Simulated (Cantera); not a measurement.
What does this Cantera script print?

```python
import numpy as np
import cantera as ct

gas_names = """
    HF H SF6 SF4 K
""".split()
cond_names = """
    K2S(1) K2S(2) K2S(3) K2S(L) KF(s) KF(L)
""".split()


def load(file, names, dense=False):
    # The tables refer to 1 bar. Condensed volumes are neglected.
    table = {s.name: s for s in ct.Species.list_from_file(file)}
    out = []
    for n in names:
        d = dict(table[n].input_data)
        d["thermo"] = dict(d["thermo"], **{"reference-pressure": 1e5})
        if dense:
            d["equation-of-state"] = {"model": "constant-volume", "density": "1e6 g/cm^3"}
        out.append(ct.Species.from_dict(d))
    return out


species = {s.name: s for s in load("nasa_gas.yaml", gas_names) + load("nasa_condensed.yaml", cond_names)}
# Each term lists the table entries of one substance; the one whose range holds T is used.
reactions = {
    'K2S + 8 HF(g) = 2 KF + 8 H(g) + SF6(g)':
        [(-1, ['K2S(1)', 'K2S(2)', 'K2S(3)', 'K2S(L)']), (-8, ['HF']), (2, ['KF(s)', 'KF(L)']), (8, ['H']), (1, ['SF6'])],
    'SF4(g) + 2 KF = SF6(g) + 2 K(g)':
        [(-1, ['SF4']), (-2, ['KF(s)', 'KF(L)']), (1, ['SF6']), (2, ['K'])],
}


def pick(names, T):
    return next(species[n] for n in names if species[n].thermo.min_temp <= T <= species[n].thermo.max_temp)


results = []
for label, terms in reactions.items():
    print(label)
    print("     T/K   dH/kJ  dS/(J/K)   dG/kJ   log10 K")
    for T in [1475, 1525, 1575, 1625, 1675, 1725, 1775, 1825, 1875]:
        used = [(nu, pick(names, T)) for nu, names in terms]
        dH = sum(nu * s.thermo.h(T) for nu, s in used) / 1e6
        dS = sum(nu * s.thermo.s(T) for nu, s in used) / 1e3
        dG = dH - T * dS / 1e3
        logK = -dG * 1e6 / (ct.gas_constant * T * np.log(10))
        results.append((label, T, dH, dS, dG, logK, [s.name for _, s in used]))
        print(f"{T:8g} {dH:8.1f} {dS:8.1f} {dG:8.1f} {logK:8.2f}")
```

Output:

```
K2S + 8 HF(g) = 2 KF + 8 H(g) + SF6(g)
     T/K   dH/kJ  dS/(J/K)   dG/kJ   log10 K
    1475   2080.4      3.0   2076.0   -73.52
    1525   2085.6      6.5   2075.7   -71.10
    1575   2090.8      9.8   2075.3   -68.83
    1625   2096.0     13.0   2074.8   -66.69
    1675   2101.0     16.1   2074.0   -64.68
    1725   2106.0     19.1   2073.1   -62.78
    1775   2111.0     21.9   2072.1   -60.98
    1825   2115.9     24.6   2071.0   -59.27
    1875   2120.7     27.2   2069.7   -57.66
SF4(g) + 2 KF = SF6(g) + 2 K(g)
     T/K   dH/kJ  dS/(J/K)   dG/kJ   log10 K
    1475    757.9     74.5    648.0   -22.95
    1525    755.1     72.6    644.4   -22.07
    1575    752.4     70.9    640.8   -21.25
    1625    749.7     69.2    637.3   -20.48
    1675    747.0     67.6    633.9   -19.77
    1725    744.3     66.0    630.5   -19.09
    1775    741.6     64.4    627.3   -18.46
    1825    738.9     62.9    624.1   -17.86
    1875    736.2     61.5    621.0   -17.30
```

Source: NASA polynomial tables (part measured, part estimated), evaluated in Cantera. Condensed species are held in their standard states even where they would react or evaporate.
